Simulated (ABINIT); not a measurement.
**Converging the k-point mesh at a smearing width of 0.02 eV: Mo (Im-3m, 1 atom in the cell)**

```yaml
crystal:
  lattice:
    - [-1.56713, 1.56713, 1.56713]
    - [1.56713, -1.56713, 1.56713]
    - [1.56713, 1.56713, -1.56713]
  atoms:
    - { symbol: Mo, position: [0.00000, 0.00000, 0.00000] }
```

Method of the run: LDA (PW92), PAW (JTH v2.0 LDA PAW) (plane waves; ABINIT 10.0.3).

Base settings: pseudos = [Mo.LDA_PW-JTH.xml]; ecut = 544 eV; pawecutdg = 1088 eV; ixc = 7; occopt = 3; tsmear = 0.1 eV; ngkpt = 11 11 11; nshiftk = 1; shiftk = 0 0 0; potentials = JTH v2.0 LDA PAW.

In this ladder: tsmear = 0.02 eV.

These are the values that this program gave, and no reference: the one-centre exchange-correlation terms come from a truncated expansion.

The count of work is k-points × plane waves × bands × iterations; it is no time. Core times come from one kind of shared machine, to one figure; runs under 30 s give none.

The starting cell has typed, rounded lattice constants, without a prior relaxation at this level. Its lattice was rescaled by up to half a per cent. Spin polarisation is off. In the base run, with a pressure of about -5 GPa the cell is away from its equilibrium volume at this level.

Steps (ngkpt): 5 5 5; 6 6 6; 8 8 8; 9 9 9; 11 11 11; 13 13 13; 16 16 16; 19 19 19; 24 24 24; 29 29 29.

**Question.** What is the state of the pressure at the end of the ladder?

**Answer.** Still drifting one way, by 0.15 GPa over the last two steps, so the last step is no safe reference.

**Question.** What is the coarsest ngkpt that holds the free energy within 5 meV/atom of the last step, with all finer ones?

**Answer.** 19 19 19, at 0.32 of the last step's count of work and about 0.3 of the last step's time; the step before is off by 6.3 meV/atom.

| ngkpt | free energy less the last step's (meV/atom) | pressure (GPa) | count of work / last | core time / last (rough) |
|---|---|---|---|---|
| 5 5 5 | -32.15 | -8.47 | 0.014 | – |
| 6 6 6 | -66.79 | -6.07 | 0.023 | – |
| 8 8 8 | 23.59 | -5.10 | 0.042 | – |
| 9 9 9 | -17.48 | -6.17 | 0.050 | – |
| 11 11 11 | 24.08 | -5.77 | 0.080 | – |
| 13 13 13 | -3.99 | -6.25 | 0.12 | – |
| 16 16 16 | -6.29 | -5.96 | 0.19 | 0.2 |
| 19 19 19 | -1.31 | -5.88 | 0.32 | 0.3 |
| 24 24 24 | -0.83 | -5.85 | 0.54 | 0.5 |
| 29 29 29 | 0.00 | -5.72 | 1.0 | 1 |
